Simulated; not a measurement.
# 3-layer 2H-HfCl2 (2H stacking) in a perpendicular field, part 3 of 3

Wanted: the out-of-plane response of the 3-layer 2H-HfCl2 (2H stacking). A positive field points along +c.

Plane-wave DFT, PBE-D3(BJ), built-in PAW.

So far. Step 6 (Atoms held, field 0.2 V/Å): The dipole is 0.155 e·Å, and the gap 0.303 eV.

### Step 7. Atoms held, field 0.3 V/Å

Input file input.yaml:

```yaml
crystal:
  lattice:
    - [3.3161653126, 0.0, 0.0]
    - [-1.6580826563, 2.8718834039, 0.0]
    - [0.0, 0.0, 34.5136210631]
  atoms:
    - { symbol: Cl, position: [0.3333333333, 0.6666666667, 0.2607666111] }
    - { symbol: Hf, position: [0.0, 0.0, 0.3110589252] }
    - { symbol: Cl, position: [0.3333333333, 0.6666666667, 0.3612154435] }
    - { symbol: Cl, position: [0.0, 0.0, 0.4498837989] }
    - { symbol: Hf, position: [0.3333333333, 0.6666666667, 0.5] }
    - { symbol: Cl, position: [0.0, 0.0, 0.5501162011] }
    - { symbol: Cl, position: [0.3333333333, 0.6666666667, 0.6387845565] }
    - { symbol: Hf, position: [0.0, 0.0, 0.6889410748] }
    - { symbol: Cl, position: [0.3333333333, 0.6666666667, 0.7392333889] }
kpoints:
  mp_grid: { grid: [18, 18, 1] }
  band_path:
    path: [[0, 0, 0], [0.5, 0, 0], [0.33333333, 0.33333333, 0], [0, 0, 0]]
    npoints: 16
hamiltonian:
  xc: pbe
  dispersion: d3bj
scf:
  occupations: { method: fermi_dirac, width: 0.02585 }
  convergence: { dr2_threshold: 1.0e-10 }
efield:
  axis: 3
  dipole_correction: true
  ramp_position: 0.9608
  ramp_width: 0.0783
  amplitude: 0.3
output:
  write_potential: true
  write_density: true
  volumetric_format: npy
```

On the command line:

```console
$ dft run input.yaml --threads 4 --pin off --max-ram 8192MiB --backend cpu --events-out ev --progress --plain --runs-dir out
```

Numbers of over 12 decimals in the logs are rounded to 6 here.

The log of the run:

```text
[...]
Crystal: 9 atoms, lattice volume = 328.695 Å³
Basis set: ecut = 420 eV, 6559 PW (Γ)
Bands: 72, of which v1, the nominal top of the filled ones, is band 60 counted from 1 (59 counted from 0)
Symmetry: 6 space group operations
k-points: 37 of 324 (time reversal used)
[...]
k-point 0: bands = [... 56 lower, 1.2951, 3.9145, 4.4324, 4.8661, 6.1961, 6.1961, 6.6227, 6.6227, ... 8 higher]
  k-point 1: bands = [... 56 lower, 1.2570, 3.9340, 4.4397, 4.8659, 6.1243, 6.2428, 6.5567, 6.6691, ... 8 higher]
  k-point 2: bands = [... 56 lower, 1.1572, 3.9711, 4.4436, 4.8550, 5.9778, 6.3869, 6.4356, 6.8127, ... 8 higher]
  k-point 36: bands = [... 56 lower, 0.0615, 4.8316, 5.2513, 5.6700, 7.1385, 7.4984, 7.6351, 7.7995, ... 8 higher]
[key lines of the parts left out:]
SCF converged after 14 iterations
Free energy (F): -53657.072329 eV
Fermi energy:    5.709244 eV
Dipole field:    D = 0.132110 V/Å  (p = 0.239977 e·Å, saw-weighted, corrected)
```

Run time: 82 s. Hardware: 4 threads of Intel Xeon at 2.50GHz (Skylake/Cascade Lake), shared host; peak memory 1.3 GiB.

The dipole is 0.240 e·Å, and the gap 0.116 eV.

### Step 8. Response, atoms held

This step: plane-wave DFT, PBE-D3(BJ), built-in PAW; response to a field along the normal, atoms held.

The dipoles give the slope, and the difference of two potentials shows where the field is screened.

Numbers from this step:

```
equivalent conductor thickness p/(ε₀AE) : 14.72 Å
distance between the outer atoms        : 16.51 Å
```

The dipole of the cell by applied field:

| applied field (V/Å) | dipole of the cell (e·Å) |
| --- | --- |
| -0.100 | -0.0775 |
| 0.000 | -8.1e-7 |
| 0.100 | 0.0775 |
| 0.200 | 0.155 |
| 0.300 | 0.240 |

Local field over the applied field, running mean. From the potentials at -0.1 and 0.1 V/Å; running mean over 2.8 Å. Table of local field over applied field by z:

| z (Å) | local field over applied field |
| --- | --- |
| 5 | 0.997 |
| 6 | 0.974 |
| 7 | 0.840 |
| 8 | 0.545 |
| 9 | 0.266 |
| 10 | 0.125 |
| 11 | 0.118 |
| 12 | 0.165 |
| 13 | 0.344 |
| 14 | 0.431 |
| 15 | 0.343 |
| 16 | 0.164 |
| 17 | 0.115 |
| 18 | 0.121 |
| 19 | 0.249 |
| 20 | 0.408 |
| 21 | 0.411 |
| 22 | 0.255 |
| 23 | 0.124 |
| 24 | 0.118 |
| 25 | 0.166 |
| 26 | 0.390 |
| 27 | 0.698 |
| 28 | 0.929 |
| 29 | 0.990 |
| 30 | 0.999 |

Electrons, planar mean, per unit field. Induced electron density against z:

z (Å), induced electron density (e/Å³ per V/Å) and a bar from the least value:
```
      4.5    0.00000 ###############
      5.0    0.00001 ###############
      5.5    0.00003 ###############
      6.0    0.00010 ###############
      6.5    0.00026 ################
      7.0    0.00073 ##################
      7.5    0.00185 #######################
      8.0    0.00347 ##############################
      8.5    0.00262 ##########################
      9.0    0.00108 ####################
      9.5   -0.00040 #############
     10.0   -0.00040 #############
     10.5    0.00065 ##################
     11.0   -0.00052 #############
     11.5    0.00045 #################
     12.0    0.00026 ################
     12.5   -0.00112 ##########
     13.0   -0.00263 ####
     13.5   -0.00258 ####
     14.0    0.00002 ###############
     14.5    0.00261 ##########################
     15.0    0.00261 ##########################
     15.5    0.00109 ####################
     16.0   -0.00027 ##############
     16.5   -0.00042 #############
     17.0    0.00056 #################
     17.5   -0.00054 #############
     18.0    0.00038 #################
     18.5    0.00031 ################
     19.0   -0.00105 ###########
     19.5   -0.00256 ####
     20.0   -0.00267 ####
     20.5   -0.00009 ###############
     21.0    0.00254 ##########################
     21.5    0.00268 ###########################
     22.0    0.00116 ####################
     22.5   -0.00022 ##############
     23.0   -0.00049 #############
     23.5    0.00054 #################
     24.0   -0.00062 ############
     24.5    0.00035 #################
     25.0    0.00044 #################
     25.5   -0.00104 ###########
     26.0   -0.00256 ####
     26.5   -0.00350 
     27.0   -0.00189 #######
     27.5   -0.00074 ############
     28.0   -0.00027 ##############
     28.5   -0.00010 ###############
     29.0   -0.00004 ###############
     29.5   -0.00001 ###############
     30.0    0.00000 ###############
```

The smaller of the gaps on the path and on the k-mesh, counted as 0 under 0.03 eV. Table of gap by applied field:

| applied field (V/Å) | gap (eV) |
| --- | --- |
| -0.100 | 0.594 |
| 0.000 | 0.797 |
| 0.100 | 0.594 |
| 0.200 | 0.303 |
| 0.300 | 0.116 |

By hand: between -0.1 and 0.1 V/Å the dipole changes by 0.1549 e·Å, a slope of 0.7746 e·Å²/V. A perfect conductor of thickness t has p = ε₀AEt, so t = 180.95 × 0.7746 / 9.524 = 14.72 Å (e/ε₀ = 180.95 V·Å, A in Å²).

The induced dipole is that of a conductor 14.72 Å thick.

### Step 9. Results

| Property | Result |
| --- | --- |
| gap without field | 0.797 eV |
| ionisation energy, upper face | 3.67 eV |
| electron affinity, upper face | 2.88 eV |
| equivalent conductor thickness, atoms held | 14.7 Å |

The induced dipole equals that of a perfect conductor 14.72 Å thick, while the outer atoms lie 16.51 Å apart; an out-of-plane ε follows only once a thickness t is chosen, by 1 − 1/ε = 14.72 Å / t. The gap goes from 0.80 eV to 0.12 eV at 0.3 V/Å. With the field reversed the gap is 0.59 eV at -0.1 V/Å. Semilocal functionals give gaps that are too small, and excitons are not included. Spin-orbit coupling is left out, which matters for the bands of elements this heavy.

[Logs are printed without paths, hosts, clocks, repeated set-up lines and the standing remarks that a program may print on its own settings, such as how far it seeks lower states.]

[Hosts, paths, dates, database ids (printed as entryN), source tags and the programs' standing remarks are cut or masked in the printed files.]

[Maps of the electrostatic potential energy from the program leave out the sawtooth potential of an applied field or a dipole correction, so their vacuum need not be flat; planar profiles and work functions include it.]
